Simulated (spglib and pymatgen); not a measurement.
An unreduced description of a crystal follows.

```
AlSiTe3
1.0
   -3.44466     5.96633     7.41726
    3.44466     5.96633     7.41726
   -3.44466     5.96633     0.00000
Al Si Te
2 2 6
Direct
  0.39168   0.54881   0.76632
  0.72501   0.21547   0.09966
  0.90454   0.88214   0.58679
  0.21214   0.88214   0.27919
  0.94355   0.23568   0.54778
  0.46605   0.23568   0.67174
  0.29709   0.88214   0.84069
  0.17314   0.52860   0.31819
  0.81959   0.88214   0.02528
  0.65064   0.52860   0.19424
```

Task: Determine the space group and list the independent atoms.

Result: Trigonal, point group -3m, Pearson symbol hP10; the primitive cell holds 10 atoms. Sites, in one of the equivalent choices of origin:

Space group P-31m (No. 162); a = b = 6.8893 Å, c = 7.4173 Å, α = β = 90.00°, γ = 120.00°

```
atom  site  symmetry       x       y       z
----  ----  --------  ------  ------  ------
Al      2d       3.2  0.3333  0.6667  0.5000
Si      2e       3.m  0.0000  0.0000  0.3462
Te      6k       ..m  0.3535  0.3535  0.7387
```

Structure: Materials Project mp-31220, relaxed with DFT. Analysis: spglib and pymatgen, 0.01 Å.
